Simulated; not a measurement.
Breaking a bond: SMILES FC. The C1–H5 bond (C1 also carries F, H, H; H5 carries nothing else) is varied alone, starting from the PBE0/def2-TZVP optimised geometry. Each curve is given relative to its own lowest point near equilibrium.

```csv
R / Å,A,B,C,D
0.87,1.277,1.357,1.261,1.277
0.93,0.592,0.649,0.578,0.592
0.98,0.252,0.291,0.242,0.252
1.04,0.046,0.064,0.041,0.046
1.05,0.029,0.043,0.025,0.029
1.09,0.000,0.000,0.000,0.000
1.14,0.037,0.020,0.044,0.037
1.17,0.090,0.063,0.101,0.090
1.19,0.136,0.103,0.150,0.136
1.27,0.384,0.325,0.413,0.384
1.36,0.743,0.656,0.794,0.743
1.48,1.280,1.157,1.367,1.280
1.66,2.089,1.911,2.250,2.092
1.79,2.623,2.406,2.856,2.647
1.96,3.227,2.960,3.576,3.284
2.17,3.806,3.485,4.340,3.928
2.39,—,3.861,4.991,4.407
2.69,—,4.155,5.650,4.713
3.01,—,4.298,6.098,4.812
3.26,—,4.349,6.290,4.838
3.84,—,4.387,—,4.856
```

Energies in eV.

Question: Match the curves with the methods the program with CASSCF(2,2)/cc-pVTZ; CCSD(T) on RHF/cc-pVTZ, frozen core; MP2 on RHF/cc-pVTZ, frozen core; the program with CCSD(T) on UHF/cc-pVTZ, frozen core.

Answer: A is RCCSD(T); B is CASSCF(2,2); C is RMP2; D is UCCSD(T).

A dash means that the run gave no value there, or that the column was ended at a point which the program doubted or which failed a test of continuity chosen for this set; such a test can also cut sound points.

The restricted form behind RMP2 keeps the bonding electrons paired and can't separate into open-shell fragments. The T1 diagnostic of CCSD on the restricted reference of RMP2, RCCSD(T) exceeds 0.045 at 3.01 to 3.84 Å. The unrestricted determinant behind UCCSD(T) is spin-contaminated at 1.66 to 3.84 Å (<S²> up to 1.0, against 0.00 for a pure singlet).
